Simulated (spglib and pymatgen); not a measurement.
Simulated powder pattern, Co Kα, λ = 1.79026 Å (kinematic, ideal powder, no thermal factors, no anomalous dispersion; the 14 strongest lines at most, above 1 %, up to 2θ = 90°):

```
2θ (°)  I/Imax (%)
------  ----------
24.51           19
36.24           15
37.79           24
39.95           58
45.56          100
48.11           29
50.24           72
52.62           18
56.67          5.4
64.54          9.0
72.10           34
73.79           22
80.29          6.4
87.37           12
```

Q: Pick the candidate that matches the pattern.
(A) DyGa3Ni2, P6/mmm (No. 191), a = b = 8.9073 Å, c = 4.0243 Å, α = β = 90.00°, γ = 120.00°
(B) Dy4Ga16Co3, P4/mmm (No. 123), a = b = 5.9643 Å, c = 10.9809 Å, α = β = γ = 90.00°
(C) Dy2(Ga3Co)3, Cmcm (No. 63), a = 12.7516 Å, b = 7.3854 Å, c = 9.4087 Å, α = β = γ = 90.00°
(D) Dy4Ga12Ni, Im-3m (No. 229), a = b = c = 8.4969 Å, α = β = γ = 90.00°

A: B, Dy4Ga16Co3, P4/mmm (No. 123), a = b = 5.9643 Å, c = 10.9809 Å, α = β = γ = 90.00°

Other candidates: Dy2(Ga3Co)3, DFT-relaxed, Materials Project mp-1193482; DyGa3Ni2, DFT-relaxed, Materials Project mp-542992; Dy4Ga12Ni, DFT-relaxed, Materials Project mp-1189966.

Structure: Materials Project mp-1191222, relaxed with DFT. Analysis: spglib and pymatgen, 0.01 Å.
